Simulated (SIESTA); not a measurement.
# Short convergence ladders for Fe (Im-3m, 1 atom in the cell)

```yaml
crystal:
  lattice:
    - [-1.43070, 1.43070, 1.43070]
    - [1.43070, -1.43070, 1.43070]
    - [1.43070, 1.43070, -1.43070]
  atoms:
    - { symbol: Fe, position: [0.00000, 0.00000, 0.00000], spin: 2.5 }
```
(The spins are starting values, not results.)

Base method: GGA PBE, numerical atomic orbitals DZP, PseudoDojo PBE standard norm-conserving potentials (rewritten from UPF to PSML) in SIESTA.

Base settings: XC.functional = GGA; XC.authors = PBE; potentials = PseudoDojo PBE standard; PAO.BasisSize = DZP; PAO.EnergyShift = 0.01 Ry; MeshCutoff = 350 Ry; kgrid.MonkhorstPack = 7 7 7; OccupationFunction = MP; OccupationMPOrder = 0; ElectronicTemperature = 1160.45 K.

Core times come from one kind of shared machine, to one figure; runs under 30 s give none.

**The k-point mesh at a smearing width of 0.02 eV**

In this ladder: ElectronicTemperature = 232.09 K.

```tsv
kgrid.MonkhorstPack	free energy less the last step's (meV/atom)	pressure (GPa)	net moment (μB/atom)	core time / last (rough)
6 6 6	-33.95	-12.22	2.222	–
7 7 7	-14.92	-10.29	2.321	–
8 8 8	1.63	-7.47	2.407	–
10 10 10	1.37	-10.76	2.252	–
12 12 12	-3.73	-10.23	2.285	0.09
18 18 18	0.01	-10.12	2.290	0.2
21 21 21	0.63	-10.11	2.291	0.3
31 31 31	0.00	-10.14	2.292	1
```

Coarsest kgrid.MonkhorstPack that holds the net moment within 0.02 μB/atom of the last step, with all finer ones: 12 12 12, at about 0.09 of the last step's time; the step before is off by 0.040 μB/atom.

Coarsest kgrid.MonkhorstPack that holds the pressure within 0.2 GPa of the last step, with all finer ones: 12 12 12, at about 0.09 of the last step's time; the step before is off by 0.61 GPa.

Coarsest kgrid.MonkhorstPack that holds the free energy within 2 meV/atom of the last step, with all finer ones: 18 18 18, at about 0.2 of the last step's time; the step before is off by 3.7 meV/atom.

**The width of Fermi-Dirac smearing**

In this ladder: kgrid.MonkhorstPack = 12 12 12; OccupationFunction = FD; OccupationMPOrder = default.

Narrow widths need finer meshes than wide ones, so the last steps can hold mesh noise.

The magnetic state is not the same in all runs (site moments differ, or a search went on to a lower state), so steps between rows are not convergence errors alone.

```tsv
ElectronicTemperature	free energy less the last step's (meV/atom)	net moment (μB/atom)
11604.5 K	-2422.05	0.000
5802.26 K	-463.16	1.902
3481.36 K	-132.18	2.281
2320.9 K	-46.81	2.327
1160.45 K	0.00	2.321
```

Widest ElectronicTemperature that holds the free energy within 5 meV/atom: not settled: the last two steps still differ by 47 meV/atom, over half the tolerance, so the ladder does not show it.

Widest ElectronicTemperature that holds the net moment within 0.02 μB/atom of the last step, with all finer ones: 2320.9 K; the step before is off by 0.040 μB/atom.

**The SCF threshold**

In this ladder: SCF.DM.Tolerance = default; SCF.DM.Converge = false; SCF.H.Converge = false; SCF.FreeE.Converge = true.

The mesh stays at the base's, so the ladder's end is converged at best in this setting alone.

| SCF.FreeE.Tolerance | free energy less the last step's (meV/atom) | pressure (GPa) |
|---|---|---|
| 1.0E-01 eV | 24.86 | -11.29 |
| 1.0E-02 eV | 24.86 | -11.29 |
| 1.0E-03 eV | 0.39 | -10.65 |
| 1.0E-05 eV | 0.00 | -10.20 |
| 1.0E-07 eV | 0.00 | -10.21 |
| 1.0E-10 eV | 0.00 | -10.21 |

Coarsest SCF.FreeE.Tolerance that holds the pressure within 1 GPa of the last step, with all finer ones: 1.0E-03 eV; the step before is off by 1.1 GPa.

Coarsest SCF.FreeE.Tolerance that holds the free energy within 0.5 meV/atom of the last step, with all finer ones: 1.0E-03 eV; the step before is off by 25 meV/atom.

Two neighbours can agree and both be off: 1.0E-01 eV and 1.0E-02 eV differ by 0.00 meV/atom in the free energy, yet lie about 25 meV/atom from the last step.

On the base run: the starting cell has typed, rounded lattice constants, without a prior relaxation at this level. Its lattice was rescaled by up to half a per cent. With one magnetic atom in the cell only a parallel order is possible. Values carry the incompleteness of an atom-centred basis. In the base run, with a pressure of about -10 GPa the cell is away from its equilibrium volume at this level. Without a gap this mesh is coarse (it stands for a supercell whose shortest vector is 17 Å).
